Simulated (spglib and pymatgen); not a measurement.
Space group Immm (No. 71); a = 4.492 Å, b = 4.987 Å, c = 19.946 Å, α = 90.00°, β = 90.00°, γ = 90.00°

```csv
atom,site,symmetry,x,y,z
Sr,4j,mm2,0.5000,0.0000,0.1825
Sr,2a,mmm,0.0000,0.0000,0.0000
Al,4i,mm2,0.0000,0.0000,0.4364
Sn,4j,mm2,0.0000,0.5000,0.1411
```

Q: Which reflections appear in the electron diffraction pattern down [211]?

A: one of each Friedel pair, out to 0.83 1/Å (kinematic intensities, thin crystal, no double diffraction; above 0.5 % of the strongest):

```tsv
hkl	g (1/Å)	d (Å)	I (%)
0 1 -1	0.207	4.838	6.6
2 0 -4	0.488	2.048	22
2 -1 -3	0.511	1.957	7.6
2 1 -5	0.549	1.822	100
0 3 -3	0.620	1.613	5.6
2 2 -6	0.670	1.491	57
2 -3 -1	0.750	1.333	1.0
2 3 -7	0.827	1.210	3.8
0 4 -4	0.827	1.209	7.7
```

The structure is the DFT-relaxed one (GGA, GGA+U or r2SCAN) of Materials Project entry mp-7376. Worked out with spglib and pymatgen to 0.01 Å.
